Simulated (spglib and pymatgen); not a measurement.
Simulated powder pattern, Co Kα, λ = 1.79026 Å (kinematic, ideal powder, no thermal factors, no anomalous dispersion; the 14 strongest lines at most, above 1 %, up to 2θ = 90°):

```
2θ (°)  I/Imax (%)
------  ----------
26.42          2.2
37.71          100
54.40           18
61.46          1.1
68.08           36
80.54           12
```

### Question
Pick the candidate that matches the pattern.
A. EuSe, Fm-3m (No. 225), a = b = c = 6.1287 Å, α = β = γ = 90.00°
B. CdTe, F-43m (No. 216), a = b = c = 6.5642 Å, α = β = γ = 90.00°
C. EuS, Fm-3m (No. 225), a = b = c = 5.8825 Å, α = β = γ = 90.00°
D. EuCd, Pm-3m (No. 221), a = b = c = 3.9169 Å, α = β = γ = 90.00°

### Answer
D, EuCd, Pm-3m (No. 221), a = b = c = 3.9169 Å, α = β = γ = 90.00°

Other candidates: EuSe, DFT-relaxed, Materials Project mp-21009; CdTe, DFT-relaxed, Materials Project mp-406; EuS, DFT-relaxed, Materials Project mp-20587.

The structure is the DFT-relaxed one (GGA, GGA+U or r2SCAN) of Materials Project entry mp-580236. (spglib and pymatgen; tolerance 0.01 Å.)
